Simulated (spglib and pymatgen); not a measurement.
Space group I4/mcm (No. 140); a = b = 8.6965 Å, c = 4.4168 Å, α = β = γ = 90.00°

```
atom  site  symmetry       x       y       z
----  ----  --------  ------  ------  ------
Fe     16k       m..  0.0719  0.2080  0.0000
Fe      4b      -42m  0.0000  0.5000  0.2500
Si      8h      m.2m  0.3330  0.1670  0.0000
B       4a       422  0.0000  0.0000  0.2500
```

Expand the sites to the full conventional cell.

32 atoms, in fractional coordinates:

```
atom       x       y       z
----  ------  ------  ------
Fe    0.0719  0.2080  0.0000
Fe    0.0719  0.7920  0.5000
Fe    0.2080  0.0719  0.5000
Fe    0.2080  0.9281  0.0000
Fe    0.2920  0.4281  0.0000
Fe    0.2920  0.5719  0.5000
Fe    0.4281  0.2920  0.5000
Fe    0.4281  0.7080  0.0000
Fe    0.5719  0.2920  0.0000
Fe    0.5719  0.7080  0.5000
Fe    0.7080  0.4281  0.5000
Fe    0.7080  0.5719  0.0000
Fe    0.7920  0.0719  0.0000
Fe    0.7920  0.9281  0.5000
Fe    0.9281  0.2080  0.5000
Fe    0.9281  0.7920  0.0000
Fe    0.0000  0.5000  0.2500
Fe    0.0000  0.5000  0.7500
Fe    0.5000  0.0000  0.2500
Fe    0.5000  0.0000  0.7500
Si    0.1670  0.3330  0.5000
Si    0.1670  0.6670  0.0000
Si    0.3330  0.1670  0.0000
Si    0.3330  0.8330  0.5000
Si    0.6670  0.1670  0.5000
Si    0.6670  0.8330  0.0000
Si    0.8330  0.3330  0.0000
Si    0.8330  0.6670  0.5000
B     0.0000  0.0000  0.2500
B     0.0000  0.0000  0.7500
B     0.5000  0.5000  0.2500
B     0.5000  0.5000  0.7500
```

Structure: Materials Project mp-1188610, relaxed with DFT. Worked out with spglib and pymatgen to 0.01 Å.
